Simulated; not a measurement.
**Worked sum: energy of one form of BN over another**

We look at the energy of one form of BN over another. The value is E(A) − E(B), in meV per atom.

A: BN (P4₂/mnm), 8 atoms in the cell; this is a structure built by hand that this text hasn't matched to a measured one.
```yaml
crystal:
  lattice:
    - [0.00000, 0.00000, 2.54966]
    - [4.42329, 0.00000, 0.00000]
    - [0.00000, 4.42329, 0.00000]
  atoms:
    - { symbol: B, position: [0.00000, 0.17427, 0.17427] }
    - { symbol: B, position: [0.00000, 0.82573, 0.82573] }
    - { symbol: N, position: [0.00000, 0.81263, 0.18737] }
    - { symbol: N, position: [0.00000, 0.18737, 0.81263] }
    - { symbol: N, position: [0.50000, 0.68737, 0.68737] }
    - { symbol: N, position: [0.50000, 0.31263, 0.31263] }
    - { symbol: B, position: [0.50000, 0.32573, 0.67427] }
    - { symbol: B, position: [0.50000, 0.67427, 0.32573] }
```

B: BN (Pm-3n), 12 atoms in the cell; this is a structure built by hand that this text hasn't matched to a measured one.
```
BN
1.0
    4.44044     0.00000     0.00000
    0.00000     4.44044     0.00000
    0.00000     0.00000     4.44044
B N
6 6
Direct
  0.25000   0.00000   0.50000
  0.75000   0.00000   0.50000
  0.50000   0.25000   0.00000
  0.50000   0.75000   0.00000
  0.00000   0.50000   0.25000
  0.00000   0.50000   0.75000
  0.00000   0.25000   0.50000
  0.00000   0.75000   0.50000
  0.25000   0.50000   0.00000
  0.75000   0.50000   0.00000
  0.50000   0.00000   0.75000
  0.50000   0.00000   0.25000
```

Method: PAW, neutral cells at 0 K with nuclei at rest, on structures from PBE. The program runs with its default PAW set. Other levels take these structures. The lattices are those relaxed with PBE, so at other levels the solids can be strained, which adds to the spread. A dispersion term (D3(BJ), or D4 for r2SCAN) was computed beside these levels and is taken off wherever the name lacks it. No phonons were computed, so the higher form may be unstable once its symmetry is let go.

Total energies of the cells in eV, at zero smearing width. They compare only within one column; the weights balance every element.

| cell | atoms | weight | PBE | LDA |
|---|---|---|---|---|
| A: BN (P4₂/mnm) | 8 | +3/2 | -2168.29173 | -2104.84337 |
| B: BN (Pm-3n) | 12 | −1 | -3250.56703 | -3154.87804 |

PBE: 3/2 × (-2168.29173) − (-3250.56703) = -1.871 eV; dividing by 12 atoms gives -156 meV/atom.

LDA: 3/2 × (-2104.84337) − (-3154.87804) = -2.387 eV; dividing by 12 atoms gives -199 meV/atom.

What follows from the PBE value: Against the thermal energy at 300 K, k_BT = 25.9 meV, the difference of 155.9 meV per atom is 6.0 k_BT. To turn the order at 1000 K, where k_BT = 86.2 meV, the higher one would need 1.8 k_B per atom more entropy.
